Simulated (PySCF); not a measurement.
Gas-phase reaction: SiOCl2 → SiO + Cl2

Method: PySCF energies (xtb for GFN2) plus ideal-gas RRHO corrections (1 bar). † marks an energy on the PBE0/def2-TZVP geometry and frequencies; other levels use their own. CCSD(T) freezes the core. All species are closed-shell singlets. B3LYP is the form with VWN-RPA correlation. SiOCl2: computed as isolated molecules; such fragments, hydroxides, amides, oligomers or adducts are transient or little studied in the gas. CCSD(T) isn't extrapolated to the basis-set limit. Warning, large T1 diagnostic: SiO (CCSD(T)/def2-SVP†).

| level | ΔH°(298 K), kJ |
|---|---|
| B3LYP/def2-TZVP† | [?] |
| CCSD(T)/def2-SVP† | 340 |
| GFN2-xTB | 352 |
| HF/def2-TZVP† | 370 |
| M06-2X/def2-TZVP† | [?] |
| PBE/def2-TZVP† | 354 |
| PBE0/def2-SVP† | [?] |
| r2SCAN/def2-TZVP† | [?] |
| LDA/def2-TZVP† | 388 |
| ωB97M-V/def2-TZVP† | 359 |
| ωB97X-V/def2-TZVP† | 374 |

Problem. Fill in the missing entries.

Solution. 
- B3LYP/def2-TZVP†, ΔH°(298 K), kJ: 344
- M06-2X/def2-TZVP†, ΔH°(298 K), kJ: 364
- PBE0/def2-SVP†, ΔH°(298 K), kJ: 378
- r2SCAN/def2-TZVP†, ΔH°(298 K), kJ: 394
